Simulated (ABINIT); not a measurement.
Worked example: self-consistent single point of a sheet of SnSe₂ (3 atoms in the cell) in ABINIT.

Computed with PBE, PAW (JTH v2.0 PBE PAW) (plane waves; ABINIT 10.0.3).

The change in words: lattice scaled in the plane by 0.98. Reference geometry:
```
SnSe2
1.0
    3.81246     0.00000     0.00000
   -1.90623     3.30169     0.00000
    0.00000     0.00000    17.09974
Sn Se
1 2
Direct
  0.99910   0.98688   0.50141
  0.33572   0.67534   0.58580
  0.66518   0.33778   0.41279
```

Reference input (self-consistent single point, DFT, PBE, plane waves, PAW (JTH v2.0 PBE PAW)): pseudos = [Sn.GGA_PBE-JTH.xml, Se.GGA_PBE-JTH.xml]; ecut = 20 Ha; pawecutdg = 40 Ha; occopt = 7; tsmear = 0.00367493 Ha; ngkpt = 5 5 1; nshiftk = 1; shiftk = 0 0 0; potentials = JTH v2.0 PBE PAW; nband = 18; kptopt = 1; nstep = 50. This run's input differs from it in these lines:

```diff
@@ -3,6 +3,6 @@
 pseudos "Sn.GGA_PBE-JTH.xml, Se.GGA_PBE-JTH.xml"
-acell 3.8124630000 3.8124629154 17.0997360000 Angstrom
+acell 3.7362140000 3.7362132939 17.0997360000 Angstrom
 rprim
          1.0000000000    0.0000000000    0.0000000000
-        -0.4999998799    0.8660254731    0.0000000000
+        -0.4999998268    0.8660255038    0.0000000000
          0.0000000000    0.0000000000    1.0000000000
@@ -13,5 +13,5 @@
 xcart
-         0.0215880652   -0.0433280779    8.5740128272
-        -0.0074358714    2.2297600229   10.0169569499
-         1.8920798062    1.1152580550    7.0586342229
+         0.0211562987   -0.0424615137    8.5740128272
+        -0.0072868101    2.1851646874   10.0169569499
+         1.8542385114    1.0929528263    7.0586342229
       Angstrom
```

The program printed (abridged):

```
--- !BeginCycle
solver: {iscf: 17, nstep: 50, nline: 4, wfoptalg: 10, }
tolerances: {tolvrs: 1.00E-08, }
...

     iter   Etot(hartree)      deltaE(h)  residm     nres2
 ETOT  1  -88.838385906928    -8.884E+01 8.825E-02 3.482E+00
 ETOT  2  -88.893259561674    -5.487E-02 7.518E-03 7.553E-01
 ETOT  3  -88.892371306534     8.883E-04 5.486E-04 8.226E-02
 ETOT  4  -88.892328961592     4.234E-05 2.248E-04 4.034E-03
 ETOT  5  -88.892321588615     7.373E-06 4.395E-05 4.510E-04
   [... 10 lines left out ...]
 ETOT 16  -88.892330505168    -1.929E-06 2.119E-05 6.912E-08
 ETOT 17  -88.892330714047    -2.089E-07 3.125E-06 3.292E-08
 ETOT 18  -88.892330814971    -1.009E-07 6.651E-07 1.405E-08
 ETOT 19  -88.892330868914    -5.394E-08 8.880E-07 2.600E-09
 At SCF step   19       nres2   =  2.60E-09 < tolvrs=  1.00E-08 =>converged.

 Cartesian components of stress tensor (hartree/bohr^3)
  sigma(1 1)= -1.35749791E-04  sigma(3 2)=  3.36388496E-06
  sigma(2 2)= -1.30155462E-04  sigma(3 1)= -1.77486473E-06
  sigma(3 3)= -1.39278512E-04  sigma(2 1)=  1.20530969E-06

 ----iterations are completed or convergence reached----

 reduced coordinates (array xred) for    3 atoms
      -0.000898999988     -0.013123000003      0.501411999998
       0.335718999949      0.675338999973      0.585796000003
       0.665179999972      0.337783999983      0.412791999999
 cartesian forces (eV/Angstrom) at end:
    1     -0.28903392935468     0.56689483526454    -0.75795669490192
    2      0.17070221506261    -0.33341328977856     2.19818896997025
   [... lines left out ...]
 Fermi (or HOMO) energy (hartree) =  -0.09498   Average Vxc (hartree)=  -0.15117
 Fermi (or HOMO) energy (eV) =  -2.58453   Average Vxc (eV)=  -4.11362
   [... lines left out ...]
'-kT*entropy'       : -9.52041594692961E-18
total_energy        : -8.88923103447385E+01
total_energy_eV     : -2.41888277899293E+03
...

-Cartesian components of stress tensor (GPa)         [Pressure=  3.9736E+00 GPa]
- sigma(1 1)= -3.99389607E+00  sigma(3 2)=  9.89688957E-02
- sigma(2 2)= -3.82930525E+00  sigma(3 1)= -5.22183143E-02
- sigma(3 3)= -4.09771459E+00  sigma(2 1)=  3.54614294E-02

 Calculation completed.
```

The run converged in 19 iterations. 

The starting cell was generated: these elements placed on a structure prototype, without a prior relaxation; it need not be a known phase or ordering of this composition. Its atoms were displaced at random. For this run, on top of that: lattice scaled in the plane by 0.98. Forces in this geometry exceed 1 eV/Å.

These are the values that this program gave, and no reference: the one-centre exchange-correlation terms come from a truncated expansion.

Cost on one core of a shared machine: roughly 80 s.
